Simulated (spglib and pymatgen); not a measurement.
# Dy₃SbO₃ in C2/m

Space group C2/m (No. 12); a = 13.1410 Å, b = 3.8690 Å, c = 11.7793 Å, α = γ = 90.00°, β = 118.28°

```json
[
 {"atom": "Dy", "site": "4i", "symmetry": "m", "x": "0.1207", "y": "0.0000", "z": "0.4429"},
 {"atom": "Dy", "site": "4i", "symmetry": "m", "x": "0.1579", "y": "0.5000", "z": "0.2075"},
 {"atom": "Dy", "site": "4i", "symmetry": "m", "x": "0.3720", "y": "0.5000", "z": "0.0984"},
 {"atom": "Sb", "site": "4i", "symmetry": "m", "x": "0.3823", "y": "0.0000", "z": "0.3194"},
 {"atom": "O", "site": "4i", "symmetry": "m", "x": "0.0633", "y": "0.0000", "z": "0.1921"},
 {"atom": "O", "site": "4i", "symmetry": "m", "x": "0.1646", "y": "0.5000", "z": "0.0159"},
 {"atom": "O", "site": "4i", "symmetry": "m", "x": "0.3103", "y": "0.0000", "z": "0.5911"}
]
```

Question: Do the factor-group analysis of the Γ-point phonons.

Answer: Point group 2/m, 14 atoms in the primitive cell, 42 modes. Γ = 14Ag + 7Bg + 7Au + 14Bu. Acoustic: Au + 2Bu. IR active: 6Au + 12Bu. Raman active: 14Ag + 7Bg. Silent: none. (Labels as in phonopy's character tables, standard setting.)

Structure: Materials Project mp-1103799, relaxed with DFT. Analysis: spglib and pymatgen, 0.01 Å.
